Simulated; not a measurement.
# Se on Ni(110): change of the work function

How does Se on the longbridge site change the work function of Ni(110) as the layer fills?

Main program and level: unnamed code; plane-wave DFT, PBE, built-in PAW, in the first sound run; inputs show where later runs differ.

### Step 1. The structure

The cell holds 5 atoms: 5 Ni. Cell: a = 3.520 Å, b = 2.489 Å, c = 22.978 Å, α = 90.0°, β = 90.0°, γ = 90.0°. Vacuum lies along c.

### Step 2. The clean slab

The bare slab comes first, as the zero from which every change is counted. The two lowest layers are held at bulk places and the upper ones relax. The dipole correction removes the false field that a one-sided slab makes across the periodic vacuum, so each face gets a flat vacuum level of its own.

The input, input.yaml:

```yaml
crystal:
  lattice:
    - [3.52, 0.0, 0.0]
    - [0.0, 2.4890158698, 0.0]
    - [0.0, 0.0, 22.9780317396]
  atoms:
    - { symbol: Ni, position: [0.0, 0.0, 0.3916784563], spin: 0.7 }
    - { symbol: Ni, position: [0.5, 0.5, 0.4458392281], spin: 0.7 }
    - { symbol: Ni, position: [0.0, 0.0, 0.5], spin: 0.7 }
    - { symbol: Ni, position: [0.5, 0.5, 0.5541607719], spin: 0.7 }
    - { symbol: Ni, position: [0.0, 0.0, 0.6083215437], spin: 0.7 }
magnetization:
  spin_polarized: true
kpoints:
  mp_grid: { grid: [9, 12, 1] }
hamiltonian:
  xc: pbe
scf:
  occupations: { method: fermi_dirac, width: 0.1 }
  convergence: { dr2_threshold: 1.0e-08 }
efield:
  axis: 3
  dipole_correction: true
  ramp_position: 0.97
  ramp_width: 0.06
relax:
  f_tol: 0.02
  max_steps: 60
  constraints: [{ sites: [0, 1] }]
output:
  write_potential: true
  write_density: true
  volumetric_format: npy
```

On the command line:

```console
> dft run input.yaml --threads 4 --pin off --max-ram 12288MiB --backend cpu --events-out ev --progress --plain --runs-dir out
```

Numbers of over 12 decimals in the logs are rounded to 6 here.

The log of the run:

```text
Engine: dft, aarch64-unknown-linux-gnu
Pseudopotentials: kind: paw
Pseudopotential: Ni, paw, valence charge 18, recommended cutoff 420 eV (normal), Ni.paw
Functional definition: PBE
  parameter kappa = 0.804
  parameter beta = 0.066725
  exchange = pbe_x(kappa = kappa, mu = beta*pi^2/3)
  correlation = pbe_c(beta = beta)
Crystal: 5 atoms, lattice volume = 201.318 Å³
Basis set: ecut = 420 eV, 3931 PW (Γ), exchange–correlation on 48×36×320 points (8 copies of the dense FFT grid, shifted against one another)
Bands: 57, of which v1, the nominal top of the filled ones, is band 45 counted from 1 (44 counted from 0)
Symmetry: 4 space group operations
k-points: 35 of 108
Non-local potential: Ni, projectors of the file, l = 0: 3, l = 1: 2, l = 2: 3, l = 3: 1
PAW form: soft (Blöchl's): semilocal exchange-correlation on the pseudo side does not see the compensation charge
PAW one-centre angular grid: Ni, 590 points (default); XC on 64 Gauss nodes
Initial density: superposition of atomic densities (neutral atoms: chi_scale 0, normalization atom)
Starting moments: Σ|m| = 3.5 μB on 5 of 5 sites
Initial wavefunctions: pseudopotential atomic-orbital guess
Functional: x = pbe(κ = 0.804, μ = 0.219515), c = pbe(β = 0.066725)
SCF iter   1: F=—  HF=-29191.343229 eV  |F-HF|=—  |Δ(HF+E_count)|=         —  Δρ=2.20e-2 (↑1.67e-2 ↓2.20e-2)  dr2=5.31e0  dr2_m=3.78e-1  M=3.819 μB ∫|m|=3.978 μB  β_m=1.00  ethr=3.10e-3  p=0.000 e·Å  D=5.36e-14 V/Å  ΔV_dip=-0.00 eV  dr2_dipole=2.12e-8  V_vac-E_F(+/−)=7.07/7.07 eV  ⟨swp⟩=11.1  Hψ=20992  notcnv=0  defer=76
Mixer restart at iter 1: flushing history
efield: sawtooth ramp at fractional position 0.9700 (set: `efield.ramp_position`, or a place that a band, a saddle search or an elastic batch's reference lends), width 0.0600; the density the first Hamiltonian is built on has a dipole p = 0.000 e·Å; the dipole correction subtracts the counter field D = 5.36e-14 V/Å, which shifts the + side's vacuum level by -0.00 eV against the − side's; the planar-averaged density in the ramp window peaks in size at 1.0e-5 e/Å³
preconditioner: auto → LDOS  [metal: Δε(μ)=0.009 eV  Ē_g=7.105 eV  σ=0.100 eV  W_gap=0.02  n_scr=38 (ndim 8)  ℏωp=18.5 eV  f_vac=0.647  D(μ)=10.96/eV (n_scr^D=98)]
spin=Collinear: LDOS preconditioning applied to the charge; magnetization (m = ρ↑ − ρ↓) channel mixes plain (no charge-response kernel on spin).
SCF iter   2: F=—  HF=-29192.104202 eV  |F-HF|=—  |Δ(HF+E_count)|=   7.61e-1  Δρ=1.32e-2 (↑1.32e-2 ↓9.92e-3)  dr2=1.36e0  dr2_m=1.26e-2  M=3.828 μB ∫|m|=4.138 μB  β_m=0.35  ethr=3.10e-3  p=-0.000 e·Å  D=-1.56e-5 V/Å  ΔV_dip=0.00 eV  dr2_dipole=4.18e-8  V_vac-E_F(+/−)=6.04/6.04 eV  ⟨swp⟩=3.0  Hψ=6926  notcnv=0  defer=167
density mixer auto → msr1: a metal under ldos (density of states about μ 3.90 of a free-electron gas's, 38 screened modes)
SCF iter   3: F=—  HF=-29194.276114 eV  |F-HF|=—  |Δ(HF+E_count)|=    2.17e0  Δρ=4.25e-3 (↑3.61e-3 ↓4.25e-3)  dr2=1.64e-1  dr2_m=2.88e-3  M=3.853 μB ∫|m|=4.220 μB  β_m=0.43  ethr=1.51e-3  p=-0.000 e·Å  D=-2.76e-5 V/Å  ΔV_dip=0.00 eV  dr2_dipole=6.47e-8  V_vac-E_F(+/−)=5.34/5.34 eV  ⟨swp⟩=3.3  Hψ=6600  notcnv=0  defer=174
SCF iter   4: F=—  HF=-29195.630513 eV  |F-HF|=—  |Δ(HF+E_count)|=         —  Δρ=5.58e-3 (↑4.17e-3 ↓5.58e-3)  dr2=1.22e-1  dr2_m=4.11e-3  M=3.828 μB ∫|m|=4.258 μB  β_m=0.43  ethr=1.83e-4  p=-0.000 e·Å  D=-1.95e-5 V/Å  ΔV_dip=0.00 eV  dr2_dipole=1.48e-8  V_vac-E_F(+/−)=4.87/4.87 eV  ⟨swp⟩=2.8  Hψ=6835  notcnv=0  defer=168
SCF iter   5: F=—  HF=-29196.012952 eV  |F-HF|=—  |Δ(HF+E_count)|=   3.82e-1  Δρ=4.20e-3 (↑1.29e-3 ↓4.20e-3)  dr2=3.85e-2  dr2_m=6.49e-3  M=3.724 μB ∫|m|=4.167 μB  β_m=0.72  ethr=1.36e-4  p=-0.000 e·Å  D=-2.05e-5 V/Å  ΔV_dip=0.00 eV  dr2_dipole=1.59e-8  V_vac-E_F(+/−)=4.74/4.74 eV  ⟨swp⟩=2.1  Hψ=6403  notcnv=0  defer=165
SCF iter   6: F=—  HF=-29196.161058 eV  |F-HF|=—  |Δ(HF+E_count)|=   1.48e-1  Δρ=3.81e-3 (↑1.38e-3 ↓3.81e-3)  dr2=3.09e-2  dr2_m=3.86e-3  M=3.598 μB ∫|m|=4.049 μB  β_m=0.86  ethr=4.28e-5  p=-0.000 e·Å  D=-1.07e-5 V/Å  ΔV_dip=0.00 eV  dr2_dipole=1.99e-9  V_vac-E_F(+/−)=4.62/4.62 eV  ⟨swp⟩=2.3  Hψ=6477  notcnv=0  defer=161
SCF iter   7: F=—  HF=-29196.163320 eV  |F-HF|=—  |Δ(HF+E_count)|=   2.26e-3  Δρ=1.25e-3 (↑8.63e-4 ↓1.25e-3)  dr2=4.92e-3  dr2_m=2.80e-4  M=3.586 μB ∫|m|=4.034 μB  β_m=0.70  ethr=3.43e-5  p=-0.000 e·Å  D=-9.01e-6 V/Å  ΔV_dip=0.00 eV  dr2_dipole=8.81e-9  V_vac-E_F(+/−)=4.56/4.56 eV  ⟨swp⟩=2.1  Hψ=6671  notcnv=0  defer=171
SCF iter   8: F=—  HF=-29196.162154 eV  |F-HF|=—  |Δ(HF+E_count)|=   1.17e-3  Δρ=4.35e-4 (↑1.16e-4 ↓4.35e-4)  dr2=4.38e-4  dr2_m=1.22e-4  M=3.583 μB ∫|m|=4.032 μB  β_m=0.83  ethr=5.47e-6  p=-0.000 e·Å  D=-1.08e-6 V/Å  ΔV_dip=0.00 eV  dr2_dipole=3.62e-11  V_vac-E_F(+/−)=4.56/4.56 eV  ⟨swp⟩=2.0  Hψ=6240  notcnv=0  defer=177
SCF iter   9: F=—  HF=-29196.162151 eV  |F-HF|=—  |Δ(HF+E_count)|=   2.90e-6  Δρ=1.38e-4 (↑1.38e-4 ↓1.21e-4)  dr2=2.86e-5  dr2_m=1.86e-5  M=3.581 μB ∫|m|=4.031 μB  β_m=0.91  ethr=4.87e-7  p=-0.000 e·Å  D=-3.60e-6 V/Å  ΔV_dip=0.00 eV  dr2_dipole=1.01e-10  V_vac-E_F(+/−)=4.53/4.53 eV  ⟨swp⟩=2.7  Hψ=6468  notcnv=0  defer=178
SCF iter  10: F=—  HF=-29196.162167 eV  |F-HF|=—  |Δ(HF+E_count)|=   1.58e-5  Δρ=1.42e-4 (↑7.88e-5 ↓1.42e-4)  dr2=5.94e-5  dr2_m=3.60e-6  M=3.580 μB ∫|m|=4.031 μB  β_m=0.91  ethr=3.18e-8  p=0.000 e·Å  D=6.03e-6 V/Å  ΔV_dip=-0.00 eV  dr2_dipole=5.91e-9  V_vac-E_F(+/−)=4.53/4.53 eV  ⟨swp⟩=2.5  Hψ=7734  notcnv=0  defer=179
SCF iter  11: F=—  HF=-29196.162159 eV  |F-HF|=—  |Δ(HF+E_count)|=   8.09e-6  Δρ=2.65e-5 (↑2.44e-5 ↓2.65e-5)  dr2=2.42e-6  dr2_m=4.04e-7  M=3.580 μB ∫|m|=4.031 μB  β_m=0.85  ethr=3.18e-8  p=-0.000 e·Å  D=-5.31e-6 V/Å  ΔV_dip=0.00 eV  dr2_dipole=2.07e-10  V_vac-E_F(+/−)=4.53/4.53 eV  ⟨swp⟩=2.1  Hψ=6113  notcnv=0  defer=179
SCF iter  12: F=—  HF=-29196.162160 eV  |F-HF|=—  |Δ(HF+E_count)|=   5.72e-7  Δρ=1.98e-5 (↑1.28e-5 ↓1.98e-5)  dr2=1.11e-6  dr2_m=9.09e-8  M=3.580 μB ∫|m|=4.031 μB  β_m=0.66  ethr=2.68e-9  p=0.000 e·Å  D=8.21e-6 V/Å  ΔV_dip=-0.00 eV  dr2_dipole=2.91e-9  V_vac-E_F(+/−)=4.53/4.53 eV  ⟨swp⟩=3.2  Hψ=8640  notcnv=0  defer=178
SCF iter  13: F=—  HF=-29196.162159 eV  |F-HF|=—  |Δ(HF+E_count)|=   1.84e-7  Δρ=6.85e-6 (↑3.61e-6 ↓6.85e-6)  dr2=1.15e-7  dr2_m=2.27e-8  M=3.580 μB ∫|m|=4.031 μB  β_m=0.69  ethr=1.24e-9  p=-0.000 e·Å  D=-1.73e-6 V/Å  ΔV_dip=0.00 eV  dr2_dipole=7.16e-9  V_vac-E_F(+/−)=4.53/4.53 eV  ⟨swp⟩=2.0  Hψ=5678  notcnv=0  defer=178
[...]
spin=Collinear: LDOS preconditioning applied to the charge; magnetization (m = ρ↑ − ρ↓) channel mixes plain (no charge-response kernel on spin).
SCF iter   2: F=—  HF=-29196.212247 eV  |F-HF|=—  |Δ(HF+E_count)|=   8.91e-7  Δρ=1.13e-4 (↑1.13e-4 ↓1.10e-4)  dr2=1.21e-4  dr2_m=7.33e-7  M=3.555 μB ∫|m|=3.999 μB  β_m=0.33  ethr=5.24e-7  p=-0.003 e·Å  D=-3.11e-3 V/Å  ΔV_dip=0.07 eV  dr2_dipole=3.46e-5  V_vac-E_F(+/−)=4.57/4.50 eV  ⟨swp⟩=2.1  Hψ=5903  notcnv=0  defer=187
density mixer auto → msr1: a metal under ldos (density of states about μ 3.49 of a free-electron gas's, 38 screened modes)
SCF iter   3: F=—  HF=-29196.212243 eV  |F-HF|=—  |Δ(HF+E_count)|=   4.09e-6  Δρ=9.97e-5 (↑9.97e-5 ↓5.88e-5)  dr2=2.15e-5  dr2_m=4.89e-6  M=3.555 μB ∫|m|=3.999 μB  β_m=0.41  ethr=1.34e-7  p=-0.004 e·Å  D=-3.22e-3 V/Å  ΔV_dip=0.07 eV  dr2_dipole=3.83e-6  V_vac-E_F(+/−)=4.57/4.49 eV  ⟨swp⟩=1.8  Hψ=4587  notcnv=0  defer=187
SCF iter   4: F=—  HF=-29196.212249 eV  |F-HF|=—  |Δ(HF+E_count)|=   6.22e-6  Δρ=5.63e-5 (↑5.63e-5 ↓4.12e-5)  dr2=1.02e-5  dr2_m=2.92e-6  M=3.555 μB ∫|m|=3.999 μB  β_m=0.51  ethr=2.39e-8  p=-0.004 e·Å  D=-3.22e-3 V/Å  ΔV_dip=0.07 eV  dr2_dipole=1.89e-6  V_vac-E_F(+/−)=4.57/4.49 eV  ⟨swp⟩=2.0  Hψ=5485  notcnv=0  defer=187
SCF iter   5: F=—  HF=-29196.212254 eV  |F-HF|=—  |Δ(HF+E_count)|=   4.51e-6  Δρ=2.95e-5 (↑2.31e-5 ↓2.95e-5)  dr2=3.27e-7  dr2_m=1.16e-6  M=3.555 μB ∫|m|=4.000 μB  β_m=0.75  ethr=1.13e-8  p=-0.004 e·Å  D=-3.21e-3 V/Å  ΔV_dip=0.07 eV  dr2_dipole=3.88e-9  V_vac-E_F(+/−)=4.57/4.49 eV  ⟨swp⟩=2.5  Hψ=6450  notcnv=0  defer=187
SCF iter   6: F=—  HF=-29196.212255 eV  |F-HF|=—  |Δ(HF+E_count)|=   1.53e-6  Δρ=1.60e-5 (↑1.60e-5 ↓1.35e-5)  dr2=6.84e-7  dr2_m=1.78e-7  M=3.556 μB ∫|m|=4.000 μB  β_m=0.83  ethr=3.64e-10  p=-0.004 e·Å  D=-3.22e-3 V/Å  ΔV_dip=0.07 eV  dr2_dipole=5.67e-8  V_vac-E_F(+/−)=4.57/4.49 eV  ⟨swp⟩=2.8  Hψ=8101  notcnv=0  defer=186
SCF iter   7: F=—  HF=-29196.212256 eV  |F-HF|=—  |Δ(HF+E_count)|=   3.92e-7  Δρ=1.68e-5 (↑1.68e-5 ↓1.42e-5)  dr2=1.44e-6  dr2_m=1.42e-8  M=3.556 μB ∫|m|=4.000 μB  β_m=0.60  ethr=3.64e-10  p=-0.004 e·Å  D=-3.20e-3 V/Å  ΔV_dip=0.07 eV  dr2_dipole=1.20e-7  V_vac-E_F(+/−)=4.57/4.49 eV  ⟨swp⟩=3.0  Hψ=7932  notcnv=0  defer=186
SCF iter   8: F=—  HF=-29196.212255 eV  |F-HF|=—  |Δ(HF+E_count)|=   4.02e-7  Δρ=3.08e-6 (↑1.65e-6 ↓3.08e-6)  dr2=4.89e-9  dr2_m=8.77e-9  M=3.556 μB ∫|m|=4.000 μB  β_m=0.80  ethr=3.64e-10  p=-0.004 e·Å  D=-3.21e-3 V/Å  ΔV_dip=0.07 eV  dr2_dipole=3.04e-11  V_vac-E_F(+/−)=4.57/4.49 eV  ⟨swp⟩=2.2  Hψ=7237  notcnv=0  defer=186
SCF iter   9: F=—  HF=-29196.212255 eV  |F-HF|=—  |Δ(HF+E_count)|=   5.87e-8  Δρ=1.52e-6 (↑1.14e-6 ↓1.52e-6)  dr2=1.20e-8  dr2_m=3.48e-10  M=3.556 μB ∫|m|=4.000 μB  β_m=0.67  ethr=5.43e-12  p=-0.004 e·Å  D=-3.21e-3 V/Å  ΔV_dip=0.07 eV  dr2_dipole=5.67e-10  V_vac-E_F(+/−)=4.57/4.49 eV  ⟨swp⟩=3.0  Hψ=8968  notcnv=0  defer=186
SCF iter  10: F=—  HF=-29196.212255 eV  |F-HF|=—  |Δ(HF+E_count)|=  7.06e-10  Δρ=9.62e-7 (↑7.63e-7 ↓9.62e-7)  dr2=3.57e-9  dr2_m=1.09e-10  M=3.556 μB ∫|m|=4.000 μB  β_m=0.55  ethr=5.43e-12  p=-0.004 e·Å  D=-3.21e-3 V/Å  ΔV_dip=0.07 eV  dr2_dipole=1.50e-10  V_vac-E_F(+/−)=4.57/4.49 eV  ⟨swp⟩=2.1  Hψ=7028  notcnv=0  defer=186
SCF iter  11: F=—  HF=-29196.212255 eV  |F-HF|=—  |Δ(HF+E_count)|=   2.08e-9  Δρ=1.72e-6 (↑1.87e-7 ↓1.72e-6)  dr2=1.10e-8  dr2_m=1.13e-9  M=3.556 μB ∫|m|=4.000 μB  β_m=0.59  ethr=3.96e-12  p=-0.004 e·Å  D=-3.21e-3 V/Å  ΔV_dip=0.07 eV  dr2_dipole=9.45e-10  V_vac-E_F(+/−)=4.57/4.49 eV  ⟨swp⟩=2.0  Hψ=5645  notcnv=0  defer=186
SCF iter  12: F=-29196.212255 eV  HF=-29196.212255 eV  |F-HF|=2.59e-9  |Δ(HF+E_count)|=  3.64e-11  Δρ=9.71e-7 (↑5.98e-8 ↓9.71e-7)  dr2=2.99e-9  dr2_m=4.13e-10  M=3.556 μB ∫|m|=4.000 μB  ethr=3.96e-12  p=-0.004 e·Å  D=-3.21e-3 V/Å  ΔV_dip=0.07 eV  dr2_dipole=1.81e-10  V_vac-E_F(+/−)=4.57/4.49 eV  ⟨swp⟩=6.0  Hψ=21435  notcnv=0
SCF 4 converged in 12 iterations: F = -29196.212255 eV  dr2 = 2.99e-9
relax step   4: F+E_penalty+E_count = -29196.21225549 eV  Δ(F+E_penalty+E_count) = -1.899e-4 eV  max|allowed force component| = 4.617e-3 eV/Å  Δτ_max = 0.0044 Å  (12 SCF iters, accepted)
NSCF: frozen V_eff on 35 k-points
the band table was solved once a step of the walk had ended and its energy, with any forces and stress, was formed, with the checks that follow a solve (21363 applications of the Hamiltonian). They found nothing against the state; the energy, forces and stress were not computed again (output.eigenvalues in the input reference)
WARN: The output density's exchange-correlation potential varies sharply where the density is thin. Do not read a vacuum level from v_tot or v_xc, or from such a field of the output density. On a cell that repeats whose density bears no net charge and no dipole along the vacuum's axis use v_es (v_loc + v_h of the components); under efield.dipole_correction with no amplitude use v_es + v_field, which holds any externa [...]
SCF converged after 12 iterations
Magnetization: 3.5558 μB (46.7779 up, 43.2221 down)
Absolute magnetization: 4.0037 μB (∫|ρ↑−ρ↓|, with the PAW one-centre terms)
Spin contamination: 0.0487 ħ² per cell (⟨S²⟩ above its minimum at these occupations)
Per-site moments (μB) at R_I (Å): [(0.800919, 1.013387), (0.692782, 1.020119), (0.723428, 0.991969), (0.686288, 0.996901), (0.801323, 0.991969)]
Free energy (F): -29196.212255 eV
Harris-Foulkes:  -29196.212255 eV  (|F-HF|=2.59e-9)
Internal energy: -29195.909131 eV  (E = F + TS)
E sigma→0 (E₀):  -29196.060693 eV
Entropy (-TS):   -0.303125 eV (-60.625 meV/atom)
Fermi energy:    1.659019 eV
Dipole field:    D = -0.003232 V/Å  (p = -0.003596 e·Å, saw-weighted, corrected)
Work function:   Φ+ = 4.5658 eV   Φ− = 4.4916 eV
Levels:          The Fermi level and band energies are counted from a zero that moves with the ramp; work functions are not
--- Per-component energies (eV) ---
  E_band       = -2889.879871
  E_kinetic    = 1407.105043
  E_local      = -191035.573345  (includes V_loc(G=0)·N_el)
  E_nonlocal   = 3189.240097
  E_hartree    = 93365.607598
  E_xc         = -418.689267
  E_vxc        = -539.404272  (∫ρ·V_xc dr)
  E_paw        = -8157.582555  (= ΣΔE_a)
  E_vpaw       = -2642.452358  (= ΣTr[D̂ρ^β])
  E_aug_tail   = 0.002634  (compensation charges beyond the density's cutoff)
  E_efield     = 0.000006  (sawtooth field / dipole correction)
  E_vefield    = -0.006604  (∫n·V_field dr)
  E_ewald      = 72453.980658
  E_smearing   = -0.303125  (= −TS)
  E_closure    = 0.000000  (closes the sum)
  Σ components = -29196.212255   (vs F -29196.212255, Δ=0.00e0)
--- Forces (eV/Å), atoms counted from 1 ---
  atom   1  Ni     0.00000000     0.00000000     0.59855902
  atom   2  Ni     0.00000000     0.00000000    -0.59296374
  atom   3  Ni     0.00000000     0.00000000    -0.00461656
  atom   4  Ni     0.00000000     0.00000000    -0.00148598
  atom   5  Ni     0.00000000     0.00000000     0.00051423
  max |Σ_I F_I| component: 6.96e-6 eV/Å
--- Band table (eV; the first three rows and the last of 70) ---
  k-point 0 ↑: bands = [... 41 lower, 0.4571, 0.6708, 0.8069, 0.9434, 1.0063, 1.0252, 1.1549, 2.8797, ... 8 higher]
  k-point 1 ↑: bands = [... 41 lower, 0.5673, 0.6525, 0.6955, 0.9544, 1.0137, 1.0731, 1.1295, 3.0394, ... 8 higher]
  k-point 2 ↑: bands = [... 41 lower, 0.5959, 0.6536, 0.6550, 0.8893, 0.9290, 1.1505, 1.3933, 3.5056, ... 8 higher]
  k-point 34 ↓: bands = [... 41 lower, 1.8583, 1.8932, 1.9051, 2.0737, 2.7537, 3.0973, 5.3477, 5.8371, ... 8 higher]
--- Relaxed structure (4 steps of the walk, 4 accepted, 0 SCFs on fresh bases) ---
  F+E_penalty+E_count = -29196.21225549 eV   max|allowed force component| = 4.617e-3 eV/Å
  atoms:
    - { symbol: Ni, position: [0.0, 0.0, 0.3916784563] }
    - { symbol: Ni, position: [0.5, 0.5, 0.4458392281] }
    - { symbol: Ni, position: [0.0, 0.0, 0.498593] }
    - { symbol: Ni, position: [0.5, 0.5, 0.555691] }
    - { symbol: Ni, position: [0.0, 0.0, 0.603249] }
```

Elapsed: 2 min, on 4 threads of Arm Neoverse V1, shared host; peak memory 0.9 GiB; 8 min of CPU time.

Step by step:

```
step  energy less that of the first step (eV)  largest force component (eV/Å)
   1                                   0.0000                          0.6635
   2                                  -0.0286                          0.4257
   3                                  -0.0499                          0.0543
   4                                  -0.0501                          0.0046
```

Forces are held to the 4 operations that the run works with; a distortion that breaks them can't arise in this run.

The atoms that moved most (Å):

```
atom     dx     dy      dz  length
 Ni5  0.000  0.000  -0.117   0.117
 Ni4  0.000  0.000   0.035   0.035
 Ni3  0.000  0.000  -0.032   0.032
```

The relaxed structure:

```xyz
5
Lattice="3.5200 0.0000 0.0000 0.0000 2.4890 0.0000 0.0000 0.0000 22.9780" Properties=species:S:1:pos:R:3
Ni    0.0000    0.0000    9.0000
Ni    1.7600    1.2445   10.2445
Ni    0.0000    0.0000   11.4567
Ni    1.7600    1.2445   12.7687
Ni    0.0000    0.0000   13.8615
```

This step gave:

```yaml
energy_at_zero_smearing: -29196.0607 eV
total_moment: 3.556 μB
site_moments: 0.8009, 0.6928, 0.7234, 0.6863, 0.8013 μB
work_function_upper_face: 4.566 eV
work_function_lower_face: 4.492 eV
dipole_along_the_normal: -0.003596 e·Å
step_between_the_vacuum_levels: 0.07426 eV
```

Running mean over 1.245 Å of the planar mean; the ramp of the sawtooth is left out. The electron's electrostatic potential energy less the Fermi level by z:

```
z (Å)  electron's electrostatic potential energy less the Fermi level (eV)
  3.5                                                                 4.49
  4.0                                                                 4.49
  4.5                                                                 4.49
  5.0                                                                 4.49
  5.5                                                                 4.49
  6.0                                                                 4.47
  6.5                                                                 4.42
  7.0                                                                 4.23
  7.5                                                                 3.58
  8.0                                                                0.850
  8.5                                                                -4.71
  9.0                                                                -8.96
  9.5                                                                -10.1
 10.0                                                                -10.3
 10.5                                                                -10.7
 11.0                                                                -10.7
 11.5                                                                -10.2
 12.0                                                                -9.70
 12.5                                                                -10.1
 13.0                                                                -11.6
 13.5                                                                -11.6
 14.0                                                                -8.77
 14.5                                                                -3.14
 15.0                                                                 2.02
 15.5                                                                 3.94
 16.0                                                                 4.39
 16.5                                                                 4.51
 17.0                                                                 4.55
 17.5                                                                 4.56
 18.0                                                                 4.56
 18.5                                                                 4.57
 19.0                                                                 4.57
 19.5                                                                 4.57
```

Site moment by atom:

```
atom  site moment (μB)
 Ni1             0.801
 Ni2             0.693
 Ni3             0.723
 Ni4             0.686
 Ni5             0.801
```

The relaxation took 4 steps and lowered the energy by 0.050 eV; the largest force on the free atoms ends at 0.0046 eV/Å.

The work function of the upper face is 4.57 eV.

(Part 1 of 6 ends here.)

[Logs are printed without paths, hosts, clocks, repeated set-up lines and the standing remarks that a program may print on its own settings, such as how far it seeks lower states.]

[Hosts, paths, dates, database ids (printed as entryN), source tags and the programs' standing remarks are cut or masked in the printed files.]

[Maps of the electrostatic potential energy from the program leave out the sawtooth potential of an applied field or a dipole correction, so their vacuum need not be flat; planar profiles and work functions include it.]
